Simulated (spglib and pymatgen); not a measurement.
Total pair distribution g(r) of the ideal crystal, all pairs weighted alike, broadened by a Gaussian of σ = 0.08 Å:

```
r (Å)  g(r)
-----  ----
1.6    0.00
1.7    0.13
1.8    0.99
1.9    2.48
2.0    2.52
2.1    2.12
2.2    1.23
2.3    0.19
2.4    0.09
2.5    0.44
2.6    0.86
2.7    1.76
2.8    2.33
2.9    1.35
3.0    1.25
3.1    1.10
3.2    0.66
3.3    0.53
3.4    0.40
3.5    0.18
3.6    0.60
3.7    1.41
3.8    1.59
3.9    1.06
4.0    0.98
4.1    1.38
4.2    1.04
4.3    0.45
4.4    0.58
4.5    0.78
4.6    1.16
4.7    1.69
4.8    1.81
4.9    1.49
5.0    0.85
5.1    0.81
5.2    0.77
5.3    0.81
5.4    0.86
5.5    0.74
5.6    0.62
5.7    0.80
5.8    1.14
5.9    0.89
6.0    0.47
```

To which candidate does the pair distribution belong?
A) NbTlTeO6, Ima2 (No. 46), a = 7.3275 Å, b = 10.3769 Å, c = 7.5404 Å, α = β = γ = 90.00°
B) NbTlWO6, Imma (No. 74), a = 7.4021 Å, b = 7.4717 Å, c = 10.5480 Å, α = β = γ = 90.00°
C) TiNb6Tl2O18, C2 (No. 5), a = 13.3264 Å, b = 7.6861 Å, c = 8.3004 Å, α = γ = 90.00°, β = 90.16°

C, TiNb6Tl2O18, C2 (No. 5), a = 13.3264 Å, b = 7.6861 Å, c = 8.3004 Å, α = γ = 90.00°, β = 90.16°

Other candidates: NbTlWO6, DFT-relaxed, Materials Project mp-1220301; NbTlTeO6, DFT-relaxed, Materials Project mp-1220473.

Coordinates from mp-1216944 of the Materials Project (computed, not measured). By spglib and pymatgen, symprec 0.01 Å.
